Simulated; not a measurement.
A self-consistent single point of Rb₂AlInF₆ (Fm-3m, 10 atoms in the cell) with the unnamed code.

Level of theory: HSE06, default PAW files made with PBE (plane waves; the unnamed code).

```
CELL_PARAMETERS angstrom
      0.00000     4.55833     4.55833
      4.55833     0.00000     4.55833
      4.55833     4.55833     0.00000
ATOMIC_POSITIONS crystal
  Rb 0.25000 0.25000 0.25000
  Rb 0.75000 0.75000 0.75000
  Al 0.00000 0.00000 0.00000
  In 0.50000 0.50000 0.50000
  F  0.20514 0.20514 0.79486
  F  0.79486 0.79486 0.20514
  F  0.79486 0.20514 0.20514
  F  0.20514 0.79486 0.79486
  F  0.20514 0.79486 0.20514
  F  0.79486 0.20514 0.79486
```

Reference input (self-consistent single point, DFT, HSE06, plane waves, default PAW files made with PBE): basis.ecutwfc = 420 eV; kpoints.mp_grid.grid = 3 3 3; hamiltonian.xc = hse06; hamiltonian.pseudopotentials = {kind: paw} (the program's default PAW files); scf.occupations.method = gaussian; scf.occupations.width = 0.05 eV. This run's input differs from it in these lines:

Input for the unnamed code:
```diff
@@ -17,3 +17,3 @@
 basis:
-  ecutwfc: 420.0
+  ecutwfc: 295.0
 kpoints:
```

The program printed (abridged):

```
   [... inner SCF lines left out ...]
SCF 1 stopped early in 4 iterations: F = -17527.860947 eV  dr2 = 2.30e-4
Functional: x = pbe(κ = 0.804, μ = 0.2195149727645171) + 0.25 (exact − pbe) at short range (hse, ω = 0.20786987370883472 Å⁻¹), c = pbe(β = 0.06672455060314922); HSE06 as pw.x's `hse` composes it (authors' and Libxc's form: `xc: wpbeh`)
Exchange kernel: α = 0.2500, screened, ω = 0.2079 Å⁻¹, Wigner–Seitz truncation, v(0) = 1042.8550 eV·Å³, q-mesh 3×3×3, nearest image of the exchange supercell L = 19.34 Å, pair-density grid 24×24×24, without the augmentation charges, whose exchange [...]
SCF 2 stopped early in 6 iterations: F = -17536.485943 eV  dr2 = 3.39e-6
hybrid outer 1: dexx = +1.937e-2 eV, tail = 3.90e-5 eV
Exchange kernel: α = 0.2500, screened, ω = 0.2079 Å⁻¹, Wigner–Seitz truncation, v(0) = 1042.8550 eV·Å³, q-mesh 3×3×3, nearest image of the exchange supercell L = 19.34 Å, pair-density grid 24×24×24, without the augmentation charges, whose exchange [...]
SCF 3 converged in 4 iterations: F = -17536.486427 eV  dr2 = 2.77e-9
hybrid outer 2: dexx = +4.449e-7 eV, tail = 2.37e-8 eV, Δε = 2.52e-3 eV (about 6.96e-5 eV left of the loop's levels), ΔF = 6.11e-3 eV/Å (tail 7.14e-4)
hybrid SCF converged: 2 outer / 10 inner (+4 warm-up), last move |dexx| = 4.45e-7 eV, tail = 2.37e-8 eV
Stability not checked (fock_operator)
Free energy (F): -17536.486428 eV
Frozen-core exchange: fock
Internal energy: -17536.486428 eV  (E = F + TS)
E sigma→0 (E₀):  -17536.486428 eV
Fermi energy:    5.243088 eV
--- Forces (eV/Å), atoms counted from 1 ---
  atom   1  Rb    -0.00000000    -0.00000000    -0.00000000
  atom   2  Rb     0.00000000    -0.00000000    -0.00000000
  atom   3  Al    -0.00000000     0.00000000    -0.00000000
  atom   4  In     0.00000000    -0.00000000     0.00000000
   [... lines left out ...]
  atom  10  F      0.00000000     0.76042637     0.00000000
--- Stress (GPa, compression-positive) ---
       -4.030113       0.000000       0.000000
       -0.000000      -4.030113      -0.000000
       -0.000000       0.000000      -4.030113
  P = ⅓ Tr σ = -4.0301 GPa (-40.301 kbar)
  The stress holds the Pulay correction. Without it, at fixed plane waves, as pw.x and ABINIT print it: P = -26.1984 GPa
```

The run converged, with 14 iterations in all over 3 SCF loops. Against the reference run the free energy goes up by 401 meV/atom, the pressure goes from -3.49 to -4.03 GPa, the largest force goes from 0.627 to 0.760 eV/Å and the gap on the mesh goes from 5.324 to 5.339 eV.

The starting cell comes from a database of computed structures (which also holds hypothetical and non-ambient phases and stackings), without a prior relaxation at this level. Its lattice was rescaled by a random factor within 2.5 % of one. The unnamed code's pressure includes its estimate of the finite-basis (Pulay) stress. Without the estimate this run gives -26.20 GPa. The cutoff lies below the one recommended for these files.

Cost on one core of a shared machine: roughly 40 s.
